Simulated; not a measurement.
Some atoms of an NVE trajectory of SiC (zinc blende; 3C polytype), cell Si32C32, with the crystal as the starting point [in the run: it stayed crystalline; mean temperature 310 K (target 300 K); density 3.15 g/cm³, volume +2 % from the start crystal's]; time step 1.0 fs, velocity Verlet. Level of theory: PBE (plane waves, PAW). On the run's last frame a denser k-mesh moved the forces by 0.029 eV/Å rms, the static pressure by -0.23 GPa and the free energy by -64 meV/atom, which is about how far such values are converged.

```tsv
atom	mass (u)	x y z (Å)	v (Å/fs)	F (eV/Å)
Si8	28.085	2.46239 1.98665 -0.44886	-0.001855 0.000796 0.002080	-0.3582 -0.7615 0.0796
C11	12.011	3.57366 0.76466 4.98748	0.003667 0.001197 -0.005398	-0.4099 0.3821 1.2432
Si16	28.085	2.48085 1.88108 3.93243	0.003924 0.003703 -0.003965	-0.8589 -0.3294 0.3754
C43	12.011	8.04468 0.75152 5.07757	0.006285 -0.006878 0.002545	-1.5190 -0.2399 -1.0678
C58	12.011	5.68079 7.30419 5.03079	-0.001830 0.004826 0.006653	0.9300 0.5995 0.7750
Si63	28.085	6.86793 4.04644 6.10341	0.002179 -0.002543 0.002442	-0.5421 0.3189 -0.2121
```

Question: Give their positions one step later.

Answer: x' = x + vΔt + FΔt²/(2m), with 1 eV/(Å·u) = 0.0096485 Å/fs².
```
atom              x' y' z' (Å)
----  ------------------------
Si8   2.46047 1.98732 -0.44676
C11    3.57716 0.76601 4.98258
Si16   2.48462 1.88472 3.92853
C43    8.05035 0.74455 5.07969
C58    5.67933 7.30926 5.03775
Si63   6.87002 4.04395 6.10581
```
